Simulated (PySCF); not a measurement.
Constitutional and geometric isomers with formula C3H4O2. Isolated molecules, 0 K electronic values unless said otherwise. One relaxed conformer stands for each flexible species; it need not be the lowest. Strings in code marks are SMILES.

Method: PBE-D3(BJ)/def2-TZVP // B3LYP-D3(BJ)/def2-TZVP (PySCF). Delta-SCF ions had no search for a lower state. 

A: `OC1(C=C1)O` (H–O–C–O torsion -53°, O–C–O–H torsion -53°)
B: `C(=C\C=O)/O` (O–C–C–C torsion 0°, C–C–O–H torsion 0°)
C: `C(/O)=C1/CO1` (H–O–C–C torsion 180°)
D: `O=C[C@@H]1CO1` (O–C–C–O torsion 155°)
E: `OC1=COC1` (H–O–C–C torsion 0°)
F: `O=C=CCO`

A design calls for the highest vertical ionisation energy (Delta-SCF) in this set. Which member fits?

D (9.67 eV); next is B (9.29 eV).
